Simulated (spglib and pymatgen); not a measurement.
The cell below is in an arbitrary setting: basis, origin, orientation and order of atoms are not standard.

```xyz
7
Lattice="5.4919 2.6731 -4.2456 1.1056 0.4941 2.9136 19.4494 5.7899 -6.6532" Properties=species:S:1:pos:R:3 pbc="T T T"
B     16.5638     5.6897    -7.3580
B     16.2438     5.7587    -5.5398
B     19.3255     6.5218    -5.1300
B     19.6455     6.4529    -6.9482
Nb     5.4740     1.8742    -0.7946
Nb    13.8932     5.2790    -4.5665
Nb     2.5467     1.1426    -1.2682
```

Q: What is the symmetry of this crystal? Give space group, standard cell and sites.

A: Orthorhombic, point group mmm, Pearson symbol oI14; the primitive cell holds 7 atoms. Sites, in one of the equivalent choices of origin:

Space group Immm (No. 71); a = 3.155 Å, b = 3.317 Å, c = 14.155 Å, α = β = γ = 90.00°

| atom | site | symmetry | x | y | z |
|---|---|---|---|---|---|
| Nb | 4j | mm2 | 0.5000 | 0.0000 | 0.1848 |
| Nb | 2a | mmm | 0.0000 | 0.0000 | 0.0000 |
| B | 4i | mm2 | 0.0000 | 0.0000 | 0.4356 |
| B | 4j | mm2 | 0.0000 | 0.5000 | 0.1323 |

The structure is the DFT-relaxed one (GGA, GGA+U or r2SCAN) of Materials Project entry mp-10255. By spglib and pymatgen, symprec 0.01 Å.
